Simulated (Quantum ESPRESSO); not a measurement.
**Mn3Sb: a ladder in the k mesh**

Wanted: the cheapest choice of the k mesh that holds the magnetic results of Mn3Sb.

Main program and level: Quantum ESPRESSO 7.5; PBE; plane waves with GBRV 1.5 PBE potentials, no spin-orbit coupling (settings of the first rung).

Report form: the programs' logs are mostly left out.

## 1. The starting structure

Symmetry: Pm-3m, No. 221, cubic system. The conventional cell has a = 4.002 Å, b = 4.002 Å, c = 4.002 Å, α = 90.00°, β = 90.00°, γ = 90.00°. Nearest to Mn lie 4 Sb at 2.83 Å and 8 Mn at 2.83 Å. Nearest to Sb lie 12 Mn at 2.83 Å. Farther neighbours are not listed.

The cell comes from the Crystallography Open Database.

## 2. Rung 1, start ferro +++

Input file pw.in:

```
&CONTROL
  calculation = 'scf'
  prefix = 'pwscf'
  outdir = './tmp'
  pseudo_dir = './pseudo'
  disk_io = 'nowf'
/
&SYSTEM
  ibrav = 0
  nat = 4
  ntyp = 2
  ecutwfc = 40
  ecutrho = 280
  nbnd = 45
  occupations = 'smearing'
  smearing = 'fd'
  degauss = 0.00734986
  nspin = 2
  starting_magnetization(1) = 0.2333
  starting_magnetization(2) = 0
/
&ELECTRONS
  conv_thr = 8d-09
  electron_maxstep = 150
  mixing_beta = 0.3
/
ATOMIC_SPECIES
Mn     54.9380 mn_pbe_v1.5.uspp.F.UPF
Sb    121.7600 sb_pbe_v1.4.uspp.F.UPF
CELL_PARAMETERS bohr
   7.5621170329    0.0000000000    0.0000000000
   0.0000000000    7.5621170329    0.0000000000
   0.0000000000    0.0000000000    7.5621170329
ATOMIC_POSITIONS crystal
Mn      0.0000000000    0.5000000000    0.5000000000
Mn      0.5000000000    0.0000000000    0.5000000000
Mn      0.5000000000    0.5000000000    0.0000000000
Sb      0.0000000000    0.0000000000    0.0000000000
K_POINTS automatic
2 2 2 0 0 0
```

Command:

```console
$ OMP_NUM_THREADS=1 mpirun -n 2 pw.x -in pw.in > pw.out
```

Run time: 13 s. Hardware: 2 MPI ranks of Arm Neoverse V1, shared host; peak memory 0.14 GiB.

Spin moment in the atom's sphere by atom:

```tsv
atom	spin moment in the atom's sphere (μB)
Mn1	3.34
Mn2	3.34
Mn3	3.34
Sb4	-0.15
```

Read from the output:

```
magnetization : 10.07 μB
final state   : ferromagnetic
```

## 3. Rung 1, start ferri ++-

Input file pw.in:

```
&CONTROL
  calculation = 'scf'
  prefix = 'pwscf'
  outdir = './tmp'
  pseudo_dir = './pseudo'
  disk_io = 'nowf'
/
&SYSTEM
  ibrav = 0
  nat = 4
  ntyp = 3
  ecutwfc = 40
  ecutrho = 280
  nbnd = 41
  occupations = 'smearing'
  smearing = 'fd'
  degauss = 0.00734986
  nspin = 2
  starting_magnetization(1) = 0.2333
  starting_magnetization(2) = -0.2333
  starting_magnetization(3) = 0
/
&ELECTRONS
  conv_thr = 8d-09
  electron_maxstep = 150
  mixing_beta = 0.3
/
ATOMIC_SPECIES
Mn1    54.9380 mn_pbe_v1.5.uspp.F.UPF
Mn2    54.9380 mn_pbe_v1.5.uspp.F.UPF
Sb    121.7600 sb_pbe_v1.4.uspp.F.UPF
CELL_PARAMETERS bohr
   7.5621170329    0.0000000000    0.0000000000
   0.0000000000    7.5621170329    0.0000000000
   0.0000000000    0.0000000000    7.5621170329
ATOMIC_POSITIONS crystal
Mn1     0.0000000000    0.5000000000    0.5000000000
Mn1     0.5000000000    0.0000000000    0.5000000000
Mn2     0.5000000000    0.5000000000    0.0000000000
Sb      0.0000000000    0.0000000000    0.0000000000
K_POINTS automatic
2 2 2 0 0 0
```

It took 27 s on 2 MPI ranks; peak memory 0.24 GiB.

Spin moment in the atom's sphere by atom:

```tsv
atom	spin moment in the atom's sphere (μB)
Mn1	2.93
Mn2	2.93
Mn3	-3.26
Sb4	-0.05
```

This step gave:

- magnetization: 2.562 μB
- final state: ferrimagnetic

## 4. Rung 2, start ferro +++

Input file pw.in:

```
&CONTROL
  calculation = 'scf'
  prefix = 'pwscf'
  outdir = './tmp'
  pseudo_dir = './pseudo'
  disk_io = 'nowf'
/
&SYSTEM
  ibrav = 0
  nat = 4
  ntyp = 2
  ecutwfc = 40
  ecutrho = 280
  nbnd = 45
  occupations = 'smearing'
  smearing = 'fd'
  degauss = 0.00734986
  nspin = 2
  starting_magnetization(1) = 0.2333
  starting_magnetization(2) = 0
/
&ELECTRONS
  conv_thr = 8d-09
  electron_maxstep = 150
  mixing_beta = 0.3
/
ATOMIC_SPECIES
Mn     54.9380 mn_pbe_v1.5.uspp.F.UPF
Sb    121.7600 sb_pbe_v1.4.uspp.F.UPF
CELL_PARAMETERS bohr
   7.5621170329    0.0000000000    0.0000000000
   0.0000000000    7.5621170329    0.0000000000
   0.0000000000    0.0000000000    7.5621170329
ATOMIC_POSITIONS crystal
Mn      0.0000000000    0.5000000000    0.5000000000
Mn      0.5000000000    0.0000000000    0.5000000000
Mn      0.5000000000    0.5000000000    0.0000000000
Sb      0.0000000000    0.0000000000    0.0000000000
K_POINTS automatic
4 4 4 0 0 0
```

Command:

```console
$ OMP_NUM_THREADS=1 mpirun -n 2 pw.x -nk 2 -in pw.in > pw.out
```

Run time: 22 s. Hardware: 2 MPI ranks; peak memory 0.24 GiB.

Read from the output:

```
magnetization  : 8.476 μB
final state    : ferromagnetic
largest moment : 2.873 μB
```

## 5. Rung 2, start ferri ++-

Input file pw.in:

```
&CONTROL
  calculation = 'scf'
  prefix = 'pwscf'
  outdir = './tmp'
  pseudo_dir = './pseudo'
  disk_io = 'nowf'
/
&SYSTEM
  ibrav = 0
  nat = 4
  ntyp = 3
  ecutwfc = 40
  ecutrho = 280
  nbnd = 41
  occupations = 'smearing'
  smearing = 'fd'
  degauss = 0.00734986
  nspin = 2
  starting_magnetization(1) = 0.2333
  starting_magnetization(2) = -0.2333
  starting_magnetization(3) = 0
/
&ELECTRONS
  conv_thr = 8d-09
  electron_maxstep = 150
  mixing_beta = 0.3
/
ATOMIC_SPECIES
Mn1    54.9380 mn_pbe_v1.5.uspp.F.UPF
Mn2    54.9380 mn_pbe_v1.5.uspp.F.UPF
Sb    121.7600 sb_pbe_v1.4.uspp.F.UPF
CELL_PARAMETERS bohr
   7.5621170329    0.0000000000    0.0000000000
   0.0000000000    7.5621170329    0.0000000000
   0.0000000000    0.0000000000    7.5621170329
ATOMIC_POSITIONS crystal
Mn1     0.0000000000    0.5000000000    0.5000000000
Mn1     0.5000000000    0.0000000000    0.5000000000
Mn2     0.5000000000    0.5000000000    0.0000000000
Sb      0.0000000000    0.0000000000    0.0000000000
K_POINTS automatic
4 4 4 0 0 0
```

Run time: 36 s. Hardware: 2 MPI ranks; peak memory 0.28 GiB; 73 s of CPU time.

This step gave:

```yaml
magnetization: 2.786 μB
final_state: ferrimagnetic
largest_moment: 3.423 μB
```

## 6. Rung 4, start ferro +++

Input file pw.in:

```
&CONTROL
  calculation = 'scf'
  prefix = 'pwscf'
  outdir = './tmp'
  pseudo_dir = './pseudo'
  disk_io = 'nowf'
/
&SYSTEM
  ibrav = 0
  nat = 4
  ntyp = 2
  ecutwfc = 40
  ecutrho = 280
  nbnd = 45
  occupations = 'smearing'
  smearing = 'fd'
  degauss = 0.00734986
  nspin = 2
  starting_magnetization(1) = 0.2333
  starting_magnetization(2) = 0
/
&ELECTRONS
  conv_thr = 8d-09
  electron_maxstep = 150
  mixing_beta = 0.3
/
ATOMIC_SPECIES
Mn     54.9380 mn_pbe_v1.5.uspp.F.UPF
Sb    121.7600 sb_pbe_v1.4.uspp.F.UPF
CELL_PARAMETERS bohr
   7.5621170329    0.0000000000    0.0000000000
   0.0000000000    7.5621170329    0.0000000000
   0.0000000000    0.0000000000    7.5621170329
ATOMIC_POSITIONS crystal
Mn      0.0000000000    0.5000000000    0.5000000000
Mn      0.5000000000    0.0000000000    0.5000000000
Mn      0.5000000000    0.5000000000    0.0000000000
Sb      0.0000000000    0.0000000000    0.0000000000
K_POINTS automatic
6 6 6 0 0 0
```

The job ended after 38 s (2 MPI ranks; peak memory 0.29 GiB).

Numbers from this step:

- magnetization: 8.652 μB
- final state: ferromagnetic
- largest moment: 2.922 μB

## 7. Rung 4, start ferri ++-

Input file pw.in:

```
&CONTROL
  calculation = 'scf'
  prefix = 'pwscf'
  outdir = './tmp'
  pseudo_dir = './pseudo'
  disk_io = 'nowf'
/
&SYSTEM
  ibrav = 0
  nat = 4
  ntyp = 3
  ecutwfc = 40
  ecutrho = 280
  nbnd = 41
  occupations = 'smearing'
  smearing = 'fd'
  degauss = 0.00734986
  nspin = 2
  starting_magnetization(1) = 0.2333
  starting_magnetization(2) = -0.2333
  starting_magnetization(3) = 0
/
&ELECTRONS
  conv_thr = 8d-09
  electron_maxstep = 150
  mixing_beta = 0.3
/
ATOMIC_SPECIES
Mn1    54.9380 mn_pbe_v1.5.uspp.F.UPF
Mn2    54.9380 mn_pbe_v1.5.uspp.F.UPF
Sb    121.7600 sb_pbe_v1.4.uspp.F.UPF
CELL_PARAMETERS bohr
   7.5621170329    0.0000000000    0.0000000000
   0.0000000000    7.5621170329    0.0000000000
   0.0000000000    0.0000000000    7.5621170329
ATOMIC_POSITIONS crystal
Mn1     0.0000000000    0.5000000000    0.5000000000
Mn1     0.5000000000    0.0000000000    0.5000000000
Mn2     0.5000000000    0.5000000000    0.0000000000
Sb      0.0000000000    0.0000000000    0.0000000000
K_POINTS automatic
6 6 6 0 0 0
```

Run time: 70 s. Hardware: 2 MPI ranks; peak memory 0.31 GiB.

Numbers from this step:

| Quantity | Value |
| --- | --- |
| magnetization | 2.64 μB |
| final state | ferrimagnetic |
| largest moment | 3.458 μB |

## 8. Rung 5, start ferro +++

Input file pw.in:

```
&CONTROL
  calculation = 'scf'
  prefix = 'pwscf'
  outdir = './tmp'
  pseudo_dir = './pseudo'
  disk_io = 'nowf'
/
&SYSTEM
  ibrav = 0
  nat = 4
  ntyp = 2
  ecutwfc = 40
  ecutrho = 280
  nbnd = 45
  occupations = 'smearing'
  smearing = 'fd'
  degauss = 0.00734986
  nspin = 2
  starting_magnetization(1) = 0.2333
  starting_magnetization(2) = 0
/
&ELECTRONS
  conv_thr = 8d-09
  electron_maxstep = 150
  mixing_beta = 0.3
/
ATOMIC_SPECIES
Mn     54.9380 mn_pbe_v1.5.uspp.F.UPF
Sb    121.7600 sb_pbe_v1.4.uspp.F.UPF
CELL_PARAMETERS bohr
   7.5621170329    0.0000000000    0.0000000000
   0.0000000000    7.5621170329    0.0000000000
   0.0000000000    0.0000000000    7.5621170329
ATOMIC_POSITIONS crystal
Mn      0.0000000000    0.5000000000    0.5000000000
Mn      0.5000000000    0.0000000000    0.5000000000
Mn      0.5000000000    0.5000000000    0.0000000000
Sb      0.0000000000    0.0000000000    0.0000000000
K_POINTS automatic
10 10 10 0 0 0
```

Elapsed: 91 s, on 2 MPI ranks; peak memory 0.32 GiB.

Numbers from this step:

```yaml
magnetization: 8.593 μB
final_state: ferromagnetic
largest_moment: 2.904 μB
```

## 9. Rung 5, start ferri ++-

Input file pw.in:

```
&CONTROL
  calculation = 'scf'
  prefix = 'pwscf'
  outdir = './tmp'
  pseudo_dir = './pseudo'
  disk_io = 'nowf'
/
&SYSTEM
  ibrav = 0
  nat = 4
  ntyp = 3
  ecutwfc = 40
  ecutrho = 280
  nbnd = 41
  occupations = 'smearing'
  smearing = 'fd'
  degauss = 0.00734986
  nspin = 2
  starting_magnetization(1) = 0.2333
  starting_magnetization(2) = -0.2333
  starting_magnetization(3) = 0
/
&ELECTRONS
  conv_thr = 8d-09
  electron_maxstep = 150
  mixing_beta = 0.3
/
ATOMIC_SPECIES
Mn1    54.9380 mn_pbe_v1.5.uspp.F.UPF
Mn2    54.9380 mn_pbe_v1.5.uspp.F.UPF
Sb    121.7600 sb_pbe_v1.4.uspp.F.UPF
CELL_PARAMETERS bohr
   7.5621170329    0.0000000000    0.0000000000
   0.0000000000    7.5621170329    0.0000000000
   0.0000000000    0.0000000000    7.5621170329
ATOMIC_POSITIONS crystal
Mn1     0.0000000000    0.5000000000    0.5000000000
Mn1     0.5000000000    0.0000000000    0.5000000000
Mn2     0.5000000000    0.5000000000    0.0000000000
Sb      0.0000000000    0.0000000000    0.0000000000
K_POINTS automatic
10 10 10 0 0 0
```

Run time: 3.2 min. Hardware: 2 MPI ranks; peak memory 0.54 GiB; 6.4 min of CPU time.

This step gave:

- magnetization: 2.649 μB
- final state: ferrimagnetic
- largest moment: 3.463 μB

## 10. Side by side

Ferrimagnetic means that a moment over 0.15 μB on a transition or rare-earth metal, induced ones included, opposes the net moment. Ladder, by row:

```tsv
rung	mesh	state from the first start	state from the second start	second less first (meV a seeded atom)	moment, first (μB)	moment, second (μB)	CPU time (s)
1	2x2x2	ferromagnetic	ferrimagnetic	-30.05	3.344	3.257	79.83
2	4x4x4	ferromagnetic	ferrimagnetic	-118.1	2.873	3.423	116.5
4	6x6x6	ferromagnetic	ferrimagnetic	-124.2	2.922	3.458	214.6
5	10x10x10	ferromagnetic	ferrimagnetic	-124.4	2.904	3.463	566.3
```

## 11. Summary of results

- range of the largest moment, first start: 2.87 to 3.34 μB; second start 3.26 to 3.46 μB
- range of CPU time: 80 s to 9.4 min
- range of the energy difference: -124 to -30.0 meV a seeded atom
- first rung that agrees with the last (margins below): 4

From rung 4 on the states are those of the last rung, the moments stay within 0.05 μB of it and the difference within 6.2 meV; rung 4 took 38 % of its CPU time. Energies are free energies at an electronic temperature of 1160 K, which lowers moments and differences where the moments are itinerant.

[Logs and program files are shortened in this print: banners, set-up blocks, solver, clock and traceback lines can be left out without a mark of their own.]

[Logs are printed without paths, hosts, clocks, repeated set-up lines and the standing remarks that a program may print on its own settings, such as how far it seeks lower states.]

[Hosts, paths, dates, database ids (printed as entryN), source tags and the programs' standing remarks are cut or masked in the printed files.]

[Where a cell is said to come from a database of computed structures, the database is the Materials Project.]
